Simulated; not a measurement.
# How far to go with the k-point mesh: TlI (Cm, 4 atoms in the cell)

```xyz
4
Lattice="2.3448 -6.5637 0.0000 2.3448 6.5637 0.0000 0.0000 0.0000 5.2594" Properties=species:S:1:pos:R:3 pbc="T T T"
Tl     2.3448     1.4238     3.9945
Tl     2.3448    -1.4238     1.3148
I      2.3448     4.7783     3.9445
I      2.3448    -4.7783     1.3148
```

Method of the run: PBEsol, default PAW files made with PBE (plane waves).

Base settings: basis.ecutwfc = 420 eV; kpoints.mp_grid.grid = 5 5 4; hamiltonian.xc = pbesol; hamiltonian.pseudopotentials = {kind: paw} (the program's default PAW files); scf.occupations.method = fixed.

The second cell is the first with its lattice scaled by 0.98.

Only quantities that move along the ladder and can be compared are tabulated.

The starting cell comes from a database of computed structures (which also holds hypothetical and non-ambient phases and stackings), without a prior relaxation at this level. Its lattice was rescaled by up to half a per cent. One atom was moved a little off its site on purpose. Spin-orbit coupling is off. The program's pressure includes its estimate of the finite-basis (Pulay) stress.

| kpoints.mp_grid.grid | free energy less the last step's (meV/atom) | energy of the compressed cell less the first (meV/atom) | pressure (GPa) | largest difference of a force vector from the last step's (eV/Å) | gap on the mesh (eV) |
|---|---|---|---|---|---|
| 2 2 1 | 326.15 | 28.39 | 1.24 | 0.100 | 2.633 |
| 2 2 2 | 82.08 | 0.21 | -0.51 | 0.195 | 2.211 |
| 3 3 2 | 10.32 | -12.61 | -1.30 | 0.047 | 2.529 |
| 3 3 3 | -1.93 | -14.45 | -1.42 | 0.025 | 2.549 |
| 4 4 3 | 0.05 | -13.84 | -1.38 | 0.009 | 2.245 |
| 4 4 4 | 0.05 | -13.92 | -1.38 | 0.005 | 2.212 |
| 5 5 4 | -0.02 | -13.82 | -1.38 | 0.001 | 2.150 |
| 5 5 5 | 0.10 | -13.75 | -1.37 | 0.001 | 2.110 |
| 6 6 5 | 0.06 | -13.76 | -1.37 | 0.000 | 2.009 |
| 7 7 6 | 0.00 | -13.80 | -1.38 | 0.000 | 2.192 |
| 8 8 7 | 0.00 | -13.79 | -1.38 | 0.000 | 2.024 |
| 9 9 8 | 0.00 | -13.79 | -1.38 | 0.000 | 2.090 |
| 10 10 8 | 0.00 | -13.79 | -1.38 | 0.000 | 2.054 |
| 11 11 9 | 0.00 | -13.80 | -1.38 | 0.000 | 2.082 |
| 12 12 10 | 0.00 | -13.79 | -1.38 | 0.000 | 2.009 |
| 13 13 11 | 0.00 | -13.79 | -1.38 | 0.000 | 2.078 |
| 15 15 12 | 0.00 | -13.79 | -1.38 | 0.000 | 2.021 |
| 16 16 14 | 0.00 | -13.79 | -1.38 | 0.000 | 2.024 |

Coarsest kpoints.mp_grid.grid that holds the energy of the compressed cell less the first within 2 meV/atom of the last step, with all finer ones: 3 3 2; the step before is off by 14 meV/atom.

Coarsest kpoints.mp_grid.grid that holds the pressure within 0.1 GPa of the last step, with all finer ones: 3 3 2; the step before is off by 0.86 GPa.

The energy difference between the two cells stays within 1 meV/atom of the last step's from 3 3 3 on, the total only from 4 4 3 on: much of the error is common to both cells and cancels.

The gap on the mesh jumps up and down from mesh to mesh; it is no smooth measure of convergence.

Keys are those of the program.
